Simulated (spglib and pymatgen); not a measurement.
**LiB13C2: one structure**

The cell below is in an arbitrary setting: basis, origin, orientation and order of atoms are not standard.

```cif
data_C4B26Li2
_chemical_formula_sum 'B26 C4 Li2'
_space_group_name_H-M_alt 'P 1'
_space_group_IT_number 1
_cell_length_a 13.46396
_cell_length_b 9.82554
_cell_length_c 7.30359
_cell_angle_alpha 103.029
_cell_angle_beta 22.819
_cell_angle_gamma 119.155
loop_
_space_group_symop_operation_xyz
  'x, y, z'
loop_
_atom_site_label
_atom_site_type_symbol
_atom_site_fract_x
_atom_site_fract_y
_atom_site_fract_z
_atom_site_occupancy
B1 B 0.69538 0.33502 0.10556 1
B2 B 0.29063 0.77831 0.72518 1
B3 B 0.79744 0.93708 0.90144 1
B4 B 0.77618 0.36784 0.22530 1
B5 B 0.98242 0.97854 0.81852 1
B6 B 0.09394 0.18560 0.58978 1
B7 B 0.96233 0.70941 0.86298 1
B8 B 0.08448 0.58060 0.61440 1
B9 B 0.98303 0.13731 0.00718 1
B10 B 0.57828 0.58060 0.62680 1
B11 B 0.45536 0.36784 0.86694 1
B12 B 0.81830 0.54778 0.86542 1
B13 B 0.31133 0.20621 0.86938 1
B14 B 0.18918 0.33502 0.11796 1
B15 B 0.95743 0.61171 0.05838 1
B16 B 0.47622 0.97854 0.83092 1
B17 B 0.17972 0.73002 0.14258 1
B18 B 0.77312 0.18560 0.23142 1
B19 B 0.60693 0.85401 0.57378 1
B20 B 0.77277 0.84375 0.59430 1
B21 B 0.66673 0.06161 0.15858 1
B22 B 0.50054 0.73002 0.50094 1
B23 B 0.49748 0.54778 0.50706 1
B24 B 0.29124 0.93708 0.91384 1
B25 B 0.31623 0.30391 0.67398 1
B26 B 0.50089 0.07187 0.13806 1
C1 C 0.76875 0.20922 0.86336 1
C2 C 0.02695 0.96742 0.34696 1
C3 C 0.50491 0.70640 0.86900 1
C4 C 0.24671 0.94820 0.38540 1
Li1 Li 0.43906 0.51004 0.26172 1
Li2 Li 0.83460 0.40558 0.47064 1
```

Problem. Determine the space group and list the independent atoms.

Solution. Orthorhombic, point group mmm, Pearson symbol oI64; the primitive cell holds 32 atoms. Sites, in one of the equivalent choices of origin:

Space group Imma (No. 74); a = 5.665 Å, b = 10.809 Å, c = 8.028 Å, α = β = γ = 90.00°

| atom | site | symmetry | x | y | z |
|---|---|---|---|---|---|
| Li | 4e | mm2 | 0.0000 | 0.2500 | 0.3022 |
| B | 8h | m.. | 0.0000 | 0.1667 | 0.0128 |
| B | 16j | 1 | 0.2469 | 0.0718 | 0.5510 |
| B | 16j | 1 | 0.1604 | 0.0689 | 0.1589 |
| B | 8h | m.. | 0.0000 | 0.5739 | 0.1777 |
| B | 4e | mm2 | 0.0000 | 0.2500 | 0.6359 |
| C | 8h | m.. | 0.0000 | 0.1195 | 0.6291 |

Coordinates from mp-655591 of the Materials Project (computed, not measured). Worked out with spglib and pymatgen to 0.01 Å.
